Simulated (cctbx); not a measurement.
## What resolution and counting buy: Ba3Ni2WO9

Space group P-3m1 (no. 164), a = 5.8280 Å, b = 5.8280 Å, c = 6.9170 Å, α = 90.00°, β = 90.00°, γ = 120.00°.

```
atom  mult.       x       y       z  Ueq (Å²)
  W1      1       0       0     1/2    0.0052
 Ba1      2     1/3     2/3  0.7180    0.0099
 Ba2      1       0       0       0    0.0089
 Ni1      2     1/3     2/3  0.1668    0.0133
  O1      6  0.8363  0.6725  0.6663    0.0208
  O2      3     1/2       0       0    0.0235
```

This is a model crystal, built by substitution and not relaxed, with assumed displacement parameters.

Five simulated data sets (cctbx; Ag Kα, λ = 0.56087 Å; 4 % proportional error) differ in resolution or exposure (noise floor 4 counts in the first three, 8 in the last two). Each is refined with the right model, isotropic at 1.1 Å and anisotropic otherwise. How do the figures of merit and the uncertainties move?

```csv
d min (Å),top counts,"⟨I/σ⟩ (unmerged, absences included)",unique,param. (scale apart),Rint,R1,GooF,largest s.u. xyz (fractional),s.u. U of O1 (Å²),largest error (Å)
1.1,5000,11.5,75,10,0.041,0.0165,1.08,0.00187,0.0027,0.0128
0.84,5000,10.4,157,20,0.039,0.0174,0.98,0.00122,0.0026,0.0090
0.6,5000,8.7,402,20,0.050,0.0211,0.93,0.00092,0.0014,0.0030
0.75,300,1.8,219,20,0.277,0.0657,0.91,0.01154,0.0177,0.0415
0.75,3000,7.1,219,20,0.062,0.0244,0.90,0.00179,0.0033,0.0092
```

The number of reflections grows roughly as 1/d³: 75, 157 and 402 here. R1 follows the noise rather than the truth: at 300 counts it is 0.0657, at 3000 counts 0.0244, while GooF is 0.91 and 0.90: the weights 1/σ² carry the noise. The s.u. of U (U11 where anisotropic) for O1 goes 0.0027, 0.0026, 0.0014 Å² with resolution and 0.0177, 0.0033 Å² with exposure.

Hardware for the 0.6 Å refinement: 0.59 s on 1 thread of Arm Neoverse N1, on a shared host, peak memory 0.09 GiB.

[Logs are printed without paths, hosts, clocks, repeated set-up lines and the standing remarks that a program may print on its own settings, such as how far it seeks lower states.]
